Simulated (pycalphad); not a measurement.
Source of the numbers: pycalphad with the COST 507 light-alloy database (1999); pressure 1 atm. The data set is of 1999 and partly superseded.

Molar enthalpy of Al-92.6Sn (at.%) in equilibrium (SER reference):

```json
[
 {"T (°C)": "1327", "H (kJ/mol)": "45.63", "phases": "LIQUID"},
 {"T (°C)": "1247", "H (kJ/mol)": "43.33", "phases": "LIQUID"},
 {"T (°C)": "1167", "H (kJ/mol)": "41.04", "phases": "LIQUID"},
 {"T (°C)": "1087", "H (kJ/mol)": "38.74", "phases": "LIQUID"},
 {"T (°C)": "1007", "H (kJ/mol)": "36.45", "phases": "LIQUID"},
 {"T (°C)": "927", "H (kJ/mol)": "34.15", "phases": "LIQUID"},
 {"T (°C)": "847", "H (kJ/mol)": "31.86", "phases": "LIQUID"},
 {"T (°C)": "767", "H (kJ/mol)": "29.56", "phases": "LIQUID"},
 {"T (°C)": "687", "H (kJ/mol)": "27.26", "phases": "LIQUID"},
 {"T (°C)": "607", "H (kJ/mol)": "24.97", "phases": "LIQUID"},
 {"T (°C)": "527", "H (kJ/mol)": "22.68", "phases": "LIQUID"},
 {"T (°C)": "447", "H (kJ/mol)": "20.40", "phases": "LIQUID"},
 {"T (°C)": "407", "H (kJ/mol)": "19.26", "phases": "LIQUID"},
 {"T (°C)": "367", "H (kJ/mol)": "18.12", "phases": "LIQUID"},
 {"T (°C)": "287", "H (kJ/mol)": "14.95", "phases": "LIQUID + FCC_A1"},
 {"T (°C)": "207", "H (kJ/mol)": "5.34", "phases": "BCT_A5 + FCC_A1"},
 {"T (°C)": "167", "H (kJ/mol)": "4.07", "phases": "BCT_A5 + FCC_A1"},
 {"T (°C)": "127", "H (kJ/mol)": "2.87", "phases": "BCT_A5 + FCC_A1"}
]
```

Cooling from 367 °C to 207 °C, across the freezing range, releases 12.8 kJ/mol, or 114 J/g. The slope is 29 J/(mol K) in the liquid and 32 J/(mol K) just below the solidus, where it includes any heat of precipitation. Liquidus 350 °C, solidus 229 °C. Changes were sought between steps of 40 K, so a narrower field can be missed.

FCC_A1 is fcc; BCT_A5 is bct (Sn).
